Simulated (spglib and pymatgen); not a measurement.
```cif
data_AlNdO3
_chemical_formula_sum 'Nd1 Al1 O3'
_space_group_name_H-M_alt 'Pm-3m'
_space_group_IT_number 221
_space_group_name_Hall '-P 4 2 3'
_cell_length_a 3.73531
_cell_length_b 3.73531
_cell_length_c 3.73531
_cell_angle_alpha 90.000
_cell_angle_beta 90.000
_cell_angle_gamma 90.000
loop_
_atom_site_label
_atom_site_type_symbol
_atom_site_symmetry_multiplicity
_atom_site_Wyckoff_symbol
_atom_site_fract_x
_atom_site_fract_y
_atom_site_fract_z
_atom_site_occupancy
Nd1 Nd 1 b 0.50000 0.50000 0.50000 1
Al1 Al 1 a 0.00000 0.00000 0.00000 1
O1 O 3 d 0.00000 0.00000 0.50000 1
```

Decompose the zone-centre vibrations into irreducible representations and say which are IR or Raman active.

Point group m-3m, 5 atoms in the primitive cell, 15 modes. Γ = 4T1u + T2u. Acoustic: T1u. IR active: 3T1u. Raman active: none. Silent: T2u. (Labels as in phonopy's character tables, standard setting.)

State what symmetry allows for the dielectric, piezoelectric and elastic tensors.


```
Item                                                                                   Result
------------------------  -------------------------------------------------------------------
Point group                                                                              m-3m
Centre of inversion                                                                       yes
Chiral (Sohncke) group                                                                     no
Spontaneous polarisation                                                            forbidden
Dielectric tensor                                       1 independent; non-zero ε11, ε22, ε33
Piezoelectric tensor                                                                 all zero
Elastic tensor            3 independent; non-zero C11, C12, C13, C22, C23, C33, C44, C55, C66
```

(Cartesian frame: a along x, b in the xy plane; Voigt indices.)

Coordinates from mp-14254 of the Materials Project (computed, not measured). Worked out with spglib and pymatgen to 0.01 Å.
